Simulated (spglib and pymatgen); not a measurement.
## GdSBr in P2₁/c

```cif
data_Br4Gd4S4
_chemical_formula_sum 'Gd4 S4 Br4'
_space_group_name_H-M_alt 'P21/c'
_space_group_IT_number 14
_space_group_name_Hall '-P 2ybc'
_cell_length_a 6.84995
_cell_length_b 6.94838
_cell_length_c 6.82408
_cell_angle_alpha 90.000
_cell_angle_beta 99.409
_cell_angle_gamma 90.000
loop_
_space_group_symop_operation_xyz
  'x, y, z'
  '-x, -y, -z'
  '-x, y+1/2, -z+1/2'
  'x, -y+1/2, z+1/2'
loop_
_atom_site_label
_atom_site_type_symbol
_atom_site_symmetry_multiplicity
_atom_site_Wyckoff_symbol
_atom_site_fract_x
_atom_site_fract_y
_atom_site_fract_z
_atom_site_occupancy
Gd1 Gd 4 e 0.68046 0.46395 0.29058 1
S1 S 4 e 0.44545 0.23979 0.49225 1
Br1 Br 4 e 0.08323 0.61744 0.28888 1
```

### Question
How many optical modes are there at Γ, of which symmetry, and which show in IR and Raman spectra?

### Answer
Point group 2/m, 12 atoms in the primitive cell, 36 modes. Γ = 9Ag + 9Bg + 9Au + 9Bu. Acoustic: Au + 2Bu. IR active: 8Au + 7Bu. Raman active: 9Ag + 9Bg. Silent: none. (Labels as in phonopy's character tables, standard setting.)

### Question
Can this crystal be polar, piezoelectric or chiral, and how many independent tensor components has it?

### Answer
| Quantity | Value |
|---|---|
| Point group | 2/m |
| Centre of inversion | yes |
| Chiral (Sohncke) group | no |
| Spontaneous polarisation | forbidden |
| Dielectric tensor | 4 independent; non-zero ε11, ε22, ε33, ε13 |
| Piezoelectric tensor | all zero |
| Elastic tensor | 13 independent; non-zero C11, C12, C13, C15, C22, C23, C25, C33, C35, C44, C46, C55, C66 |

(Cartesian frame: b along y, a along x; Voigt indices.)

Structure: Materials Project mp-1212521, relaxed with DFT. Analysis: spglib and pymatgen, 0.01 Å.
